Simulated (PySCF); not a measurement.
Gas-phase reaction: B + Cl2 → BCl2

Energies from PySCF, thermal terms from the rigid-rotor harmonic-oscillator model, ideal gas at 1 bar. The comparison is the NASA 1993 polynomial table, which mixes measured and estimated data. After a fit of one offset per element over all species, the range-separated, M06-2X, PBE0/def2-QZVP and CCSD(T)/def2-TZVPP enthalpies, where run, lie to one side of the table for BCl2 (+48 kJ/mol): a fault of the table's entry, another state or a shared error of the levels is possible; this was not checked at source. † marks an energy on the PBE0/def2-TZVP geometry and frequencies; other levels use their own. MP2 and CCSD(T) freeze the core. 6-31G* has spherical d functions here. Open shells (unrestricted): B (multiplicity 2), BCl2 (multiplicity 2); the rest are closed-shell singlets. Spin-orbit splitting is ignored; it lowers the true energy and changes the entropy of B. B3LYP is the form with VWN-RPA correlation. MP2 isn't extrapolated to the basis-set limit. CCSD(T) isn't extrapolated to the basis-set limit. The table's entry may be an old estimate for BCl2 (not checked at source).

```tsv
level	ΔH°(298 K), kJ
table	-639.5
B3LYP/6-31G*	…
CCSD(T)/def2-TZVPP†	-594.2
HF/6-31G*	…
M06-2X/def2-TZVP†	-621.5
MP2/def2-SVP†	…
ωB97X-V/def2-TZVP†	-610.3
```

Q: What belongs in the gaps?

A: 
- B3LYP/6-31G*, ΔH°(298 K), kJ: -628.7
- HF/6-31G*, ΔH°(298 K), kJ: -603.3
- MP2/def2-SVP†, ΔH°(298 K), kJ: -675.0
